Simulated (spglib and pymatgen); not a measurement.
Space group P6₃/m (No. 176); a = 7.084 Å, b = 7.084 Å, c = 17.147 Å, α = 90.00°, β = 90.00°, γ = 120.00°

| atom | site | symmetry | x | y | z |
|---|---|---|---|---|---|
| K | 4f | 3.. | 0.6667 | 0.3333 | 0.0629 |
| K | 2a | -6.. | 0.0000 | 0.0000 | 0.2500 |
| Mo | 4f | 3.. | 0.3333 | 0.6667 | 0.1702 |
| Cl | 6h | m.. | 0.5458 | 0.0009 | 0.2500 |
| Cl | 12i | 1 | 0.1281 | 0.3476 | 0.0912 |

State what symmetry allows for the dielectric, piezoelectric and elastic tensors.


| Property | Result |
|---|---|
| Point group | 6/m |
| Centre of inversion | yes |
| Chiral (Sohncke) group | no |
| Spontaneous polarisation | forbidden |
| Dielectric tensor | 2 independent; non-zero ε11, ε22, ε33 |
| Piezoelectric tensor | all zero |
| Elastic tensor | 5 independent; non-zero C11, C12, C13, C22, C23, C33, C44, C55, C66 |

(Cartesian frame: a along x, b in the xy plane; Voigt indices.)

The structure is the DFT-relaxed one (GGA, GGA+U or r2SCAN) of Materials Project entry mp-620069. Worked out with spglib and pymatgen to 0.01 Å.
